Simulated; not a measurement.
# Habitual settings against a tight run: C3N4 (P1, 7 atoms in the cell)

Self-consistent single point.

```xyz
7
Lattice="2.3922 1.3811 3.5689 -2.3922 1.3811 3.5689 0.0000 -2.7623 3.5689" Properties=species:S:1:pos:R:3 pbc="T T T"
C     -0.0209     1.2874     3.5533
C     -1.1378    -0.6757     3.5805
C      1.1537    -0.6111     3.5674
N      1.2244     0.6534     3.5594
N     -1.1837     0.6379     3.5608
N     -0.0106    -1.3398     3.5773
N     -0.0252     0.0480     7.1346
```

Method: LDA (PW92), PAW files made with PBE (plane waves).

Base settings: basis.ecutwfc = 30.9 Ry; kpoints.mp_grid.grid = 6 6 6; hamiltonian.xc = lda; hamiltonian.pseudopotentials = {kind: paw} (the program's default PAW files); scf.occupations.method = gaussian; scf.occupations.width = 0.0007 Ry.

Tight run (finer mesh or higher cutoff; not a proven limit): basis.ecutwfc: 30.9 Ry → 43.4 Ry; kpoints.mp_grid.grid: 6 6 6 → 9 9 9; scf.convergence.dr2_threshold: default (1e-07 eV) → 1e-09 eV. It gave top of the valence band (on the code's own zero) 4.93 eV; gap on the k-point mesh 0.97 eV; pressure -7.72 GPa; largest force (vector length) 4.959 eV/Å.

Quick runs, as changes from the base:
- A: the base itself
- B: basis.ecutwfc: 30.9 Ry → 18.4 Ry; kpoints.mp_grid.grid: 6 6 6 → 1 1 1
- C: kpoints.mp_grid.grid: 6 6 6 → 4 4 4; scf.occupations.method: gaussian → fermi_dirac; scf.occupations.width: 0.0007 Ry → 0.02 Ry; scf.convergence.dr2_threshold: default (1e-07 eV) → 0.0001 eV
- D: basis.ecutwfc: 30.9 Ry → 24.6 Ry; hamiltonian.xc: lda → pbesol; scf.convergence.dr2_threshold: default (1e-07 eV) → 0.001 eV [PBEsol]
- E: basis.ecutwfc: 30.9 Ry → 15.4 Ry; kpoints.mp_grid.grid: 6 6 6 → 8 8 8; scf.convergence.dr2_threshold: default (1e-07 eV) → 0.0001 eV
- F: basis.ecutwfc: 30.9 Ry → 15.4 Ry; kpoints.mp_grid.grid: 6 6 6 → 2 2 2; scf.occupations.width: 0.0007 Ry → 0.0147 Ry; scf.convergence.dr2_threshold: default (1e-07 eV) → 0.0001 eV
- G: kpoints.mp_grid.grid: 6 6 6 → 3 3 3; hamiltonian.xc: lda → hse06 [HSE06]

Energies are extrapolated to zero smearing width, which holds to low order in the width alone.

Dashes: gap of C, left out as unsure on this mesh or at this smearing; energy of D, G, another energy zero; count of G, another kind of functional, whose work the count does not hold.

Gaps are read on each run's own mesh, which may miss the band edges.

† marks runs with another functional, U, potentials or spin treatment: their distance from the tight run is not a convergence error alone.

The count of work is k-points × plane waves × bands × iterations; it is no time. 

Pressures in the table are the program's without its Pulay estimate, at a fixed set of plane waves; the tight run's value above holds the estimate.

The starting cell comes from a database of computed structures (which also holds hypothetical and non-ambient phases and stackings), without a prior relaxation at this level. Its atoms were displaced at random from the sites of space group no. 160. In the base run, with a pressure of about -8 GPa the cell is away from its equilibrium volume at this level. In the base run, forces exceed 1 eV/Å.

```
run  energy less tight (meV/atom)  pressure less tight (GPa)  largest miss in a force vector (eV/Å)  gap on the mesh less tight (eV)  count of work / tight
---  ----------------------------  -------------------------  -------------------------------------  -------------------------------  ---------------------
A                             3.3                      -0.55                                  0.004                            0.000                   0.14
B                          1757.3                     -42.61                                  4.472                           -0.145                0.00058
C                             7.6                      -0.61                                  0.218                                –                  0.033
D†                              –                      -1.15                                  0.580                            0.078                  0.060
E                          2145.1                    -101.78                                  1.717                           -0.032                  0.082
F                          2145.8                    -102.10                                  1.533                            0.069                 0.0025
G†                              –                       1.21                                  0.317                            1.673                      –
```

Among the runs at the tight run's level, the energy misses run from 3.3 to 2145.8 meV/atom.

Keys are those of the program.
